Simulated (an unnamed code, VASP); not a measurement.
# Hf2NCl2 (Hf2NCl2 MXene monolayer) in two plane-wave programs

Wanted: the spread between two codes on one cell, functional and k mesh. The structure shown is the end of the unnamed-code relaxation below.

Main program and level: unnamed code; plane waves, with VASP 6.6.1 beside it; PBEsol with D3(BJ).

### 1. The structure

The cell holds 5 atoms: 2 Cl, 2 Hf and 1 N. Its edges and angles: a = 3.329 Å, b = 3.329 Å, c = 43.363 Å, α = 90.0°, β = 90.0°, γ = 120.0°. Vacuum lies along c.

### 2. The unnamed code: relaxation, PBEsol with D3(BJ)

The unnamed code runs on its default PAW (the set named soft_2) files.

This run makes the geometry at which the two programs are then compared.

File input.yaml:

```yaml
crystal:
  lattice:
    - [3.2175, 0.0, 0.0]
    - [-1.60875, 2.7864367367, 0.0]
    - [0.0, 0.0, 43.3630311288]
  atoms:
    - { symbol: Cl, position: [0.3333333333, 0.6666666667, 0.4289368044] }
    - { symbol: Hf, position: [0.6666666667, 0.3333333333, 0.4707229927], spin: 1.0 }
    - { symbol: "N", position: [0.0, 0.0, 0.5] }
    - { symbol: Hf, position: [0.3333333333, 0.6666666667, 0.5292770073], spin: 1.0 }
    - { symbol: Cl, position: [0.6666666667, 0.3333333333, 0.5710631956] }
  periodic: [true, true, false]
magnetization:
  spin_polarized: true
kpoints:
  mp_grid: { grid: [12, 12, 1] }
hamiltonian:
  xc: pbesol
  dispersion: d3bj
scf:
  occupations: { method: fermi_dirac, width: 0.05 }
  convergence: { dr2_threshold: 1.0e-09 }
relax:
  f_tol: 0.004
  max_steps: 90
  cell: {}
output:
  write_potential: true
  write_density: true
  volumetric_format: npy
```

Run with:

```console
$ dft run input.yaml --threads 4 --pin off --max-ram 12288MiB --backend cpu --events-out ev --progress --plain --runs-dir out
```

Numbers of over 12 decimals in the logs are rounded to 6 here.

The log of the run:

```text
Warning: relax.cell: scf.convergence.dr2_threshold = 1e-9 eV is looser than the 1.91392266649e-10 eV advised for a relaxation that steers and ends on the stress (1e-10 eV for each atom of the cell: 5, times the square of relax.cell.stress_2d_tol = 0.05 N/m over 16.2 Å (the atoms' height at the walk's start and 5 Å past either face), 3.093e-2 GPa, over a crystal's default 0.05). What an SCF threshold leaves in a stress goes as its square root, and in the free energy as the threshold itself, and one threshold admits the most on a small cell: [figures from the program's tests cut] Set scf.convergence.dr2_threshold to 1.91392266649e-10 eV or tighter. [rest of the remark cut]
Engine: dft, x86_64-unknown-linux-gnu
Pseudopotentials: kind: paw
Pseudopotential: Cl, paw, valence charge 7, recommended cutoff 420 eV (normal), Cl.paw
Pseudopotential: Hf, paw, valence charge 26, recommended cutoff 420 eV (normal), Hf.paw
Pseudopotential: N, paw, valence charge 5, recommended cutoff 420 eV (normal), N.paw
Functional definition: PBEsol
  exchange = pbesol_x
  correlation = pbesol_c
Crystal: 5 atoms, lattice volume = 388.765 Å³
Basis set: ecut = 420 eV, 7717 PW (Γ), exchange–correlation on 48×48×600 points (8 copies of the dense FFT grid, shifted against one another)
Bands: 44, of which v1, the nominal top of the filled ones, is band 36 counted from 1 (35 counted from 0)
Symmetry: 12 space group operations
Space group: P-3m1 (ITA 164), of the structure as read, at distance tolerance 7.3e-5 Å
Magnetic group: BNS 164.85 (UNI 1315), of the structure as read, at distance tolerance 7.3e-5 Å
k-points: 19 of 144
Non-local potential: Cl, projectors of the file, l = 0: 2, l = 1: 2, l = 2: 2
Non-local potential: Hf, projectors of the file, l = 0: 3, l = 1: 2, l = 2: 2, l = 3: 3
Non-local potential: N, projectors of the file, l = 0: 2, l = 1: 2, l = 2: 1
PAW form: soft (Blöchl's): semilocal exchange-correlation on the pseudo side does not see the compensation charge
PAW frozen core: Cl, regenerated for the run's functional, and the local potential with it (the file was generated under x = pbe(κ = 0.804, μ = 0.219515), c = pbe(β = 0.066725))
PAW frozen core: Hf, regenerated for the run's functional, and the local potential with it (the file was generated under x = pbe(κ = 0.804, μ = 0.219515), c = pbe(β = 0.066725))
PAW frozen core: N, regenerated for the run's functional, and the local potential with it (the file was generated under x = pbe(κ = 0.804, μ = 0.219515), c = pbe(β = 0.066725))
PAW one-centre angular grid: Cl, 110 points (default); XC on 64 Gauss nodes
PAW one-centre angular grid: Hf, 590 points (default); XC on 64 Gauss nodes
PAW one-centre angular grid: N, 110 points (default); XC on 64 Gauss nodes
Initial density: superposition of atomic densities (neutral atoms: chi_scale 0, normalization atom)
Starting moments: Σ|m| = 2 μB on 2 of 5 sites
Initial wavefunctions: pseudopotential atomic-orbital guess
Functional: x = pbesol(κ = 0.804, μ = 0.123457), c = pbesol(β = 0.046)
SCF iter   1: F=—  HF=-33708.012611 eV  |F-HF|=—  |Δ(HF+E_count)|=         —  Δρ=2.10e-2 (↑2.10e-2 ↓2.01e-2)  dr2=1.35e1  dr2_m=1.21e-1  M=0.641 μB ∫|m|=0.752 μB  β_m=0.30  ethr=3.10e-3  ⟨swp⟩=16.1  Hψ=11440  notcnv=0  defer=3
Mixer restart at iter 1: flushing history
preconditioner: auto → LDOS  [metal: Δε(μ)=0.059 eV  Ē_g=17.174 eV  σ=0.050 eV  W_gap=0.28  n_scr=28 (ndim 8)  ℏωp=15.4 eV  f_vac=0.780  D(μ)=2.52/eV (n_scr^D=14)]
spin=Collinear: LDOS preconditioning applied to the charge; magnetization (m = ρ↑ − ρ↓) channel mixes plain (no charge-response kernel on spin).
SCF iter   2: F=—  HF=-33706.874278 eV  |F-HF|=—  |Δ(HF+E_count)|=    1.14e0  Δρ=1.58e-2 (↑1.58e-2 ↓1.52e-2)  dr2=7.68e0  dr2_m=8.14e-2  M=0.449 μB ∫|m|=0.580 μB  β_m=0.65  ethr=3.10e-3  ⟨swp⟩=3.0  Hψ=2704  notcnv=0  defer=72
SCF iter   3: F=—  HF=-33705.583926 eV  |F-HF|=—  |Δ(HF+E_count)|=    1.29e0  Δρ=3.14e-3 (↑2.87e-3 ↓3.14e-3)  dr2=9.16e-2  dr2_m=2.60e-3  M=0.073 μB ∫|m|=0.127 μB  β_m=0.68  ethr=3.10e-3  ⟨swp⟩=4.6  Hψ=4159  notcnv=0  defer=67
SCF iter   4: F=—  HF=-33705.586485 eV  |F-HF|=—  |Δ(HF+E_count)|=         —  Δρ=1.17e-3 (↑1.17e-3 ↓8.35e-4)  dr2=1.56e-2  dr2_m=1.16e-3  M=0.030 μB ∫|m|=0.061 μB  β_m=0.68  ethr=1.29e-4  ⟨swp⟩=4.4  Hψ=4922  notcnv=0  defer=63
[...]
iter 6 met the thresholds in force, and the SCF goes on: an eigenvalue changes by 0.88 meV, over its tolerance of 0.05 meV (output.eigenvalues, Limitations)
SCF iter   6: F=-33705.793542 eV  HF=-33705.793542 eV  |F-HF|=1.20e-7  |Δ(HF+E_count)|=   3.91e-7  Δρ=5.79e-8 (↑5.79e-8 ↓5.69e-8)  dr2=4.98e-11  dr2_m=6.72e-13  M=-0.000 μB ∫|m|=0.000 μB  β_m=1.00  ethr=1.00e-12  ⟨swp⟩=10.2  Hψ=11094  notcnv=0
Mixer restart at iter 6: flushing history
SCF iter   7: F=-33705.793542 eV  HF=-33705.793542 eV  |F-HF|=5.38e-10  |Δ(HF+E_count)|=   1.20e-7  Δρ=8.01e-8 (↑7.79e-8 ↓8.01e-8)  dr2=6.76e-10  dr2_m=1.03e-13  M=-0.000 μB ∫|m|=0.000 μB  ethr=1.00e-12  ⟨swp⟩=10.1  Hψ=12606  notcnv=0
the starting moments were not kept: the SCF closed with an absolute magnetisation of 8.7e-7 μB, where they sum to 2 μB in size (2 sites). That is at most 0.1 of that sum. Measured as dr2_m measures the in/out step, that magnetisation stands 6.3e-14 eV from none, at or under the dr2_threshold of 1.0e-9 eV: it is no larger than a step whose dr2_m would equal this threshold.
SCF 9 converged in 7 iterations: F = -33705.793542 eV  dr2 = 6.76e-10
relax step   9: F+E_penalty+E_count = -33705.79354204 eV  Δ(F+E_penalty+E_count) = -1.057e-4 eV  max|allowed force component| = 3.666e-4 eV/Å  Δτ_max = 0.0000 Å  P = +0.012 N/m  Ω = 416.151 Å³  fix = [c, alpha, beta]  reactions: c +0.000 N/m  stress off target by 1.19e-2 N/m on what of the cell is left free  SCF on the basis re-selected at this cell (its energy is not comparable with the rows above)  (7 SCF iters)
basis re-selected at this cell: Δ(F+E_penalty+E_count) = -1.057e-4 eV, ΔP = +0.000 N/m vs the last step (what re-selecting the basis moved, of the pressure what is left beyond the Pulay correction that the steps carried, after the strain that the cell walked since its last selection, with what the two solves' SCF thresholds leave and, on support functions, any second-order correction that the steps lacked; it is no m [...]
WARN: The output density's exchange-correlation potential varies sharply where the density is thin. Do not read a vacuum level from v_tot or v_xc, or from such a field of the output density. On a cell that repeats whose density bears no net charge and no dipole along the vacuum's axis use v_es (v_loc + v_h of the components); under efield.dipole_correction with no amplitude use v_es + v_field, which holds any externa [...]
SCF converged after 7 iterations
an eigenvalue changed by more than its tolerance at an iteration that met the thresholds in force, so the SCF went on 2 times, its first undamped step at iteration 6: the last check found none over its tolerance
Magnetization: -0.0000 μB (35.5000 up, 35.5000 down)
Absolute magnetization: 0.0000 μB (∫|ρ↑−ρ↓|, with the PAW one-centre terms)
Spin contamination: 0.0000 ħ² per cell (⟨S²⟩ above its minimum at these occupations)
Per-site moments (μB) at R_I (Å): [(-1.0021085337038674e-8, 1.072589), (-1.135541463044377e-7, 0.915230), (1.1439324701686703e-7, 0.915230), (-1.135541463005034e-7, 0.915230), (-1.0021085469698394e-8, 1.072589)]
Free energy (F): -33705.793542 eV
Harris-Foulkes:  -33705.793542 eV  (|F-HF|=5.38e-10)
Internal energy: -33705.778034 eV  (E = F + TS)
E sigma→0 (E₀):  -33705.785788 eV
Entropy (-TS):   -0.015508 eV (-3.102 meV/atom)
Fermi energy:    -3.389796 eV
--- Per-component energies (eV) ---
  E_band       = -1448.443199
  E_kinetic    = 1309.322556
  E_local      = -436608.813138  (includes V_loc(G=0)·N_el)
  E_nonlocal   = -2373.542194
  E_hartree    = 217125.862435
  E_xc         = -870.157181
  E_vxc        = -855.541420  (∫ρ·V_xc dr)
  E_paw        = -15019.667079  (= ΣΔE_a)
  E_vpaw       = 2828.415876  (= ΣTr[D̂ρ^β])
  E_aug_tail   = 0.000276  (compensation charges beyond the density's cutoff)
  E_ewald      = 202729.726308
  E_disp       = -1.197165  (pairwise vdW)
  E_core_change = 2.687146  (= ΣΔE_core)
  E_smearing   = -0.015508  (= −TS)
  E_closure    = -0.000000  (closes the sum)
  Σ components = -33705.793542   (vs F -33705.793542, Δ=0.00e0)
--- Forces (eV/Å), atoms counted from 1 ---
  atom   1  Cl     0.00000000     0.00000000     0.00023314
  atom   2  Hf    -0.00000000    -0.00000000    -0.00036659
  atom   3  N      0.00000000     0.00000000     0.00000000
  atom   4  Hf     0.00000000     0.00000000     0.00036659
  atom   5  Cl    -0.00000000    -0.00000000    -0.00023314
  max |Σ_I F_I| component: 2.89e-17 eV/Å
--- 2D stress c σ (N/m, compression-positive) ---
        0.011861       0.000000       0.000000
        0.000000       0.011861       0.000000
        0.000000       0.000000       0.000000
  P = ½ c Tr σ = 0.0119 N/m
--- Band table (eV; the first three rows and the last of 38) ---
  k-point 0 ↑: bands = [... 32 lower, -7.5805, -7.5805, -4.0889, -4.0889, -2.9770, -2.5753, -2.2469, -1.1023, ... 4 higher]
  k-point 1 ↑: bands = [... 32 lower, -7.9842, -7.6931, -4.3869, -3.9177, -2.9587, -2.2706, -2.0394, -1.2116, ... 4 higher]
  k-point 2 ↑: bands = [... 32 lower, -8.3527, -7.9354, -4.9832, -3.4548, -2.9684, -2.0798, -1.6416, -0.9940, ... 4 higher]
  k-point 18 ↓: bands = [... 32 lower, -9.3796, -8.8986, -3.5594, -3.5594, -3.4227, -0.9711, -0.0787, -0.0787, ... 4 higher]
  the weakly bound empty levels are not read free of the cell's end (no_gap_told)
--- Relaxed structure (7 steps of the walk, 7 accepted, 2 SCFs on fresh bases) ---
  F+E_penalty+E_count = -33705.79354204 eV   max|allowed force component| = 3.666e-4 eV/Å   (the final SCF, on the basis selected at the relaxed cell)
  cell:  # Å, volume = 416.1507 Å³
    - [3.328896, 0.0, 0.0]
    - [-1.664448, 2.882908, 0.0]
    - [0.0, 0.0, 43.3630311288]
  atoms:
    - { symbol: Cl, position: [0.333333, 0.666667, 0.434046] }
    - { symbol: Hf, position: [0.666667, 0.333333, 0.474435] }
    - { symbol: N, position: [0, 0, 0.500000] }
    - { symbol: Hf, position: [0.333333, 0.666667, 0.525565] }
    - { symbol: Cl, position: [0.666667, 0.333333, 0.565954] }
```

Wall time 3.2 min (4 threads of Intel Xeon Platinum 8259CL at 2.50GHz (Skylake/Cascade Lake), shared host); peak memory 1.3 GiB.

(Continued in part 2 of 2.)

[Lines on the potential files, build, host, timing and source positions are cut from VASP's logs without a mark.]

[Logs are printed without paths, hosts, clocks, repeated set-up lines and the standing remarks that a program may print on its own settings, such as how far it seeks lower states.]

[Hosts, paths, dates, database ids (printed as entryN), source tags and the programs' standing remarks are cut or masked in the printed files.]

[VASP runs that did not converge can be left out without a line of their own.]
